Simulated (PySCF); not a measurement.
Ge2H5, SMILES [GeH2][GeH3] (connectivity only; charge and spin as stated), charge +1, multiplicity 1.

Geometry: B3LYP-D3(BJ)/def2-TZVP. The multiplicity is an assumed one; other spin states were not compared. The isomer is the one that the SMILES or the coordinates give; other isomers of the formula were not compared.

All values below come from PySCF with PBE/def2-TZVPD.

```json
{
  "total_energy": "-4156.05036 hartree",
  "point_group": "Cs",
  "highest_occupied_level": "-13.15 eV",
  "lowest_empty_level": "-10.00 eV",
  "orbital_gap": "3.14 eV",
  "dipole_moment_about_the_centre_of_nuclear_charge": "0.361 e·Å",
  "mean_static_polarisability": "59.6 bohr³ (8.84 Å³)",
  "polarisability_principal_values": "45.6, 53.7, 79.6 bohr³"
}
```
